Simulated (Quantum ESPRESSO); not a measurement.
## Band energies of ScAgSe2 at -2 % biaxial strain

```xyz
4
Lattice="3.7793 0.0000 0.0000 -1.8896 3.2729 0.0000 0.0000 0.0000 6.5759" Properties=species:S:1:pos:R:3 pbc="T T T"
Sc     0.0000     0.0000     0.0000
Se     0.0000     2.1820     1.5586
Se     1.8896     1.0910     5.0174
Ag     0.0000     0.0000     3.2880
```

PBEsol (Quantum ESPRESSO, PseudoDojo norm-conserving, 86 Ry, no spin-orbit coupling); path ΓMKΓALHA,LM,KH; energies in eV from the valence-band maximum.

```
k (1/Å)  point  band 27  band 28  band 29  band 30  band 31  band 32  band 33  band 34
-------  -----  -------  -------  -------  -------  -------  -------  -------  -------
0.00         Γ    -1.77    -1.77    -1.39    -0.85    -0.85     1.46     1.46     1.57
0.53              -3.64    -2.90    -1.94    -1.35    -0.75     0.93     2.04     2.09
0.96         M    -3.51    -3.16    -2.28    -1.90    -1.50     0.77     2.43     2.63
1.07              -3.33    -3.17    -2.41    -1.88    -1.56     0.91     2.40     2.60
1.51         K    -3.30    -2.89    -2.89    -2.03    -2.03     1.57     2.39     2.39
1.62              -3.32    -2.95    -2.80    -2.21    -1.79     1.60     2.32     2.37
2.18              -3.37    -2.67    -1.80    -1.66    -0.37     1.49     1.56     1.98
2.62         Γ    -1.77    -1.77    -1.39    -0.85    -0.85     1.46     1.46     1.57
2.74              -1.92    -1.92    -1.71    -0.68    -0.68     1.44     1.44     1.67
3.10         A    -3.29    -2.44    -2.44     0.00     0.00     1.30     1.30     1.41
3.31              -3.67    -2.39    -2.05    -0.92    -0.34     1.23     1.66     1.84
3.85              -3.50    -2.81    -2.65    -1.04    -0.91     0.43     1.94     2.39
4.06         L    -3.26    -3.12    -2.80    -0.88    -0.65     0.24     2.27     2.41
4.39              -3.20    -3.19    -3.07    -1.54    -1.03     1.10     2.20     2.26
4.61         H    -3.26    -3.26    -3.17    -1.36    -1.36     1.77     1.93     1.93
4.89              -3.40    -3.00    -2.83    -1.52    -1.36     1.48     1.53     2.51
5.35              -3.40    -2.45    -1.75    -1.66    -0.96     1.42     1.48     2.27
5.72         A    -3.29    -2.44    -2.44     0.00     0.00     1.30     1.30     1.41
5.72         L    -3.26    -3.12    -2.80    -0.88    -0.65     0.24     2.27     2.41
6.20         M    -3.51    -3.16    -2.28    -1.90    -1.50     0.77     2.43     2.63
6.20         K    -3.30    -2.89    -2.89    -2.03    -2.03     1.57     2.39     2.39
6.68         H    -3.26    -3.26    -3.17    -1.36    -1.36     1.77     1.93     1.93
```

The PBEsol gap is indirect, 0.24 eV, from A to L; the smallest direct gap is 0.88 eV.

Spin-orbit splittings are left out.

Geometry strained from the cell relaxed with PBEsol, atoms relaxed again.

The structure is a Materials Project entry; no match was found in the copy of COD used, and its stability was not checked.
